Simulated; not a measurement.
## Input and output of a self-consistent single point for Zr (Im-3m, 1 atom in the cell) (unnamed code)

Computed with LDA (PW92), PAW files made with PBE (plane waves; the unnamed code).

This input was run:

Input for the unnamed code:
```yaml
crystal:
  lattice:
    - [-1.79979900, 1.79979900, 1.79979900]
    - [1.79979900, -1.79979900, 1.79979900]
    - [1.79979900, 1.79979900, -1.79979900]
  atoms:
    - { symbol: Zr, position: [0.00000000, 0.00000000, 0.00000000] }
basis:
  ecutwfc: 30.9 Ry
kpoints:
  mp_grid: { grid: [13, 13, 13] }
hamiltonian:
  xc: lda
  pseudopotentials: { paw: { folder: ./paw }, kind: paw }
scf:
  occupations: { method: fermi_dirac, width: 0.0073 Ry }
output:
  forces: true
  eigenvalues: true
  stress: true
```

Output (repeated stretches shortened):

```
WARN dft: RAYON_NUM_THREADS=1 ignored (pool sized by the plan → 1); use --threads N
Pseudopotentials: kind: paw
Pseudopotential: Zr, paw, valence charge 12
Crystal: 1 atoms, lattice volume = 23.320 Å³
Basis set: ecut = 420.4159175005146 eV, 459 PW (Γ)
Bands: 10, of which v1, the nominal top of the filled ones, is band 6 counted from 1 (5 counted from 0)
Symmetry: 48 space group operations
Space group: Im-3m (ITA 229), of the structure as read, at distance tolerance 2.9e-5 Å
k-points: 84 of 2197
PAW frozen core: Zr, regenerated for the run's functional, and the local potential with it
Initial density: superposition of atomic densities (chi_scale 0.1, normalization cell)
Initial wavefunctions: pseudopotential atomic-orbital guess
Eigensolver: davidson
Functional: x = slater, c = lda
SCF iter   1: F=—  HF=-4077.472714 eV  |F-HF|=—  |Δ(HF+E_count)|=         —  Δρ=2.16e-2  dr2=1.56e-1  ethr=3.10e-3  ⟨swp⟩=5.1  Hψ=4806  notcnv=0
all-band conjugate gradients solve this SCF's bands
preconditioner: auto → none
SCF iter   2: F=—  HF=-4077.408546 eV  |F-HF|=—  |Δ(HF+E_count)|=   6.42e-2  Δρ=6.05e-3  dr2=5.41e-3  ethr=1.30e-3  ⟨swp⟩=3.0  Hψ=2211  notcnv=0
SCF iter   3: F=—  HF=-4077.407771 eV  |F-HF|=—  |Δ(HF+E_count)|=   7.76e-4  Δρ=2.14e-3  dr2=4.70e-4  ethr=4.51e-5  ⟨swp⟩=2.1  Hψ=1198  notcnv=0
SCF iter   4: F=—  HF=-4077.407854 eV  |F-HF|=—  |Δ(HF+E_count)|=   8.30e-5  Δρ=1.31e-4  dr2=1.74e-6  ethr=3.92e-6  ⟨swp⟩=2.3  Hψ=1200  notcnv=0
SCF iter   5: F=—  HF=-4077.407855 eV  |F-HF|=—  |Δ(HF+E_count)|=   1.49e-6  Δρ=1.15e-5  dr2=7.07e-9  ethr=8.33e-10  ⟨swp⟩=5.9  Hψ=4154  notcnv=0
SCF iter   6: F=-4077.407855 eV  HF=-4077.407855 eV  |F-HF|=3.73e-11  |Δ(HF+E_count)|=   5.08e-9  Δρ=1.50e-6  dr2=1.09e-10  ethr=5.89e-11  ⟨swp⟩=2.0  Hψ=2626  notcnv=0
SCF 1 converged in 6 iterations: F = -4077.407855 eV  dr2 = 1.09e-10
SCF converged after 6 iterations
Free energy (F): -4077.407855 eV
Harris-Foulkes:  -4077.407855 eV  (|F-HF|=3.73e-11)
Internal energy: -4077.345744 eV  (E = F + TS)
E sigma→0 (E₀):  -4077.376800 eV
Entropy (-TS):   -0.062112 eV (-62.112 meV/atom)
Fermi energy:    13.390201 eV
--- Per-component energies (eV) ---
  E_band       = -99.371132
  E_kinetic    = 315.850095
  E_local      = -610.244739  (includes V_loc(G=0)·N_el)
  E_nonlocal   = 79.539324
  E_hartree    = 197.311015
  E_xc         = -153.076802
  E_vxc        = -181.854608  (∫ρ·V_xc dr)
  E_paw        = -2858.904535  (= ΣΔE_a)
  E_vpaw       = -97.283273  (= ΣTr[D̂ρ^β])
  E_aug_tail   = -0.000024  (compensation charges beyond the density's cutoff)
  E_ewald      = -1048.190478
  E_core_change = 0.370400  (= ΣΔE_core)
  E_smearing   = -0.062112  (= −TS)
  E_closure    = 0.000000  (closes the sum)
  Σ components = -4077.407855   (vs F -4077.407855, Δ=0.00e0)
--- Forces (eV/Å), atoms counted from 1 ---
  atom   1  Zr    -0.00000000     0.00000000     0.00000000
  max |Σ_I F_I| component: 1.11e-31 eV/Å
--- Stress (GPa, compression-positive) ---
       -8.111117      -0.000000       0.000000
        0.000000      -8.111117      -0.000000
       -0.000000      -0.000000      -8.111117
  P = ⅓ Tr σ = -8.1111 GPa (-81.111 kbar)
  The stress holds the Pulay correction. Without it, at fixed plane waves, as pw.x and ABINIT print it: P = -8.1180 GPa
--- Band table (eV; the first three rows and the last of 84) ---
  k-point 0: bands = ["-34.9508", "-12.5164", "-12.5164", "-12.5164", "8.0354", "14.4780", "14.4780", "14.4780", "16.9612", "16.9612"]
  k-point 1: bands = ["-34.9422", "-12.5762", "-12.5347", "-12.5168", "8.2370", "14.3461", "14.4339", "14.6732", "16.7626", "16.9605"]
  k-point 2: bands = ["-34.9182", "-12.7389", "-12.5850", "-12.5180", "8.7995", "14.0076", "14.2301", "15.2464", "16.4725", "16.9788"]
  k-point 83: bands = ["-34.6925", "-13.1873", "-13.1764", "-13.1764", "10.9319", "10.9539", "18.4785", "18.4785", "18.9144", "20.5015"]
```

The run converged in 6 iterations.

The starting cell comes from a database of computed structures (which also holds hypothetical and non-ambient phases and stackings), without a prior relaxation at this level. Its lattice was rescaled by up to half a per cent. With a pressure of about -8 GPa the cell is away from its equilibrium volume at this level. The unnamed code's pressure includes its estimate of the finite-basis (Pulay) stress.
